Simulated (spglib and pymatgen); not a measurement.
# Rb₂O: a form to analyse

```
CELL_PARAMETERS angstrom
      6.43320     0.00000     0.00000
      0.00000     6.63174     0.00000
      0.00000     0.00000     4.38196
ATOMIC_POSITIONS crystal
  Rb 0.64708 0.72395 0.00000
  Rb 0.35292 0.27605 0.00000
  Rb 0.14708 0.77605 0.50000
  Rb 0.85292 0.22395 0.50000
  O  0.00000 0.00000 0.00000
  O  0.50000 0.50000 0.50000
```

Q: Find the space group, the conventional cell and the occupied Wyckoff positions.

A: Orthorhombic, point group mmm, Pearson symbol oP6; the primitive cell holds 6 atoms. Sites, in one of the equivalent choices of origin:

Space group Pnnm (No. 58); a = 6.4332 Å, b = 6.6317 Å, c = 4.3820 Å, α = β = γ = 90.00°

| atom | site | symmetry | x | y | z |
|---|---|---|---|---|---|
| Rb | 4g | ..m | 0.3529 | 0.2761 | 0.0000 |
| O | 2a | ..2/m | 0.0000 | 0.0000 | 0.0000 |

Structure: Materials Project mp-1101405, relaxed with DFT. (spglib and pymatgen; tolerance 0.01 Å.)
